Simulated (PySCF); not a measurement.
Gas-phase reaction: 2 C2H6 = C4H10 (isobutane) + H2

Method: PySCF energies plus ideal-gas RRHO corrections (1 bar). Table values come from the NASA 1993 polynomials. † marks an energy on the PBE0/def2-TZVP geometry and frequencies; other levels use their own. MP2 and CCSD(T) freeze the core. All species are closed-shell singlets. B3LYP is the form with VWN-RPA correlation. MP2 isn't extrapolated to the basis-set limit. CCSD(T) isn't extrapolated to the basis-set limit.

| level | ΔH°(298 K), kJ |
|---|---|
| table | 32.7 |
| B3LYP/def2-TZVP† | [?] |
| CCSD(T)/def2-SVP† | [?] |
| MP2/def2-TZVPP† | 29.7 |
| PBE/def2-SVP | [?] |
| PBE/def2-TZVP† | 43.9 |

Task: Some entries are withheld; supply them.

Result: 
- B3LYP/def2-TZVP†, ΔH°(298 K), kJ: 53.5
- CCSD(T)/def2-SVP†, ΔH°(298 K), kJ: 36.6
- PBE/def2-SVP, ΔH°(298 K), kJ: 42.6
